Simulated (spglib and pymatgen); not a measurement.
TbNiGe$_{3}$ in Cmmm

```cif
data_Ge12Ni4Tb4
_chemical_formula_sum 'Tb4 Ni4 Ge12'
_space_group_name_H-M_alt 'Cmmm'
_space_group_IT_number 65
_space_group_name_Hall '-C 2 2'
_cell_length_a 4.06815
_cell_length_b 21.51049
_cell_length_c 4.08739
_cell_angle_alpha 90.000
_cell_angle_beta 90.000
_cell_angle_gamma 90.000
loop_
_space_group_symop_operation_xyz
  'x, y, z'
  '-x, -y, -z'
  '-x, -y, z'
  'x, y, -z'
  'x, -y, -z'
  '-x, y, z'
  '-x, y, -z'
  'x, -y, z'
  'x+1/2, y+1/2, z'
  '-x+1/2, -y+1/2, -z'
  '-x+1/2, -y+1/2, z'
  'x+1/2, y+1/2, -z'
  'x+1/2, -y+1/2, -z'
  '-x+1/2, y+1/2, z'
  '-x+1/2, y+1/2, -z'
  'x+1/2, -y+1/2, z'
loop_
_atom_site_label
_atom_site_type_symbol
_atom_site_symmetry_multiplicity
_atom_site_Wyckoff_symbol
_atom_site_fract_x
_atom_site_fract_y
_atom_site_fract_z
_atom_site_occupancy
Tb1 Tb 4 j 0.50000 0.33145 0.50000 1
Ni1 Ni 4 i 0.00000 0.38983 0.00000 1
Ge1 Ge 4 i 0.00000 0.28374 0.00000 1
Ge2 Ge 4 j 0.50000 0.05731 0.50000 1
Ge3 Ge 4 i 0.00000 0.05739 0.00000 1
```

Problem. How many optical modes are there at Γ, of which symmetry, and which show in IR and Raman spectra?

Solution. Point group mmm, 10 atoms in the primitive cell, 30 modes. Γ = 5Ag + 5B1g + 5B3g + 5B1u + 5B2u + 5B3u. Acoustic: B1u + B2u + B3u. IR active: 4B1u + 4B2u + 4B3u. Raman active: 5Ag + 5B1g + 5B3g. Silent: none. (Labels as in phonopy's character tables, standard setting.)

Structure: Materials Project mp-1087235, relaxed with DFT. Analysis: spglib and pymatgen, 0.01 Å.
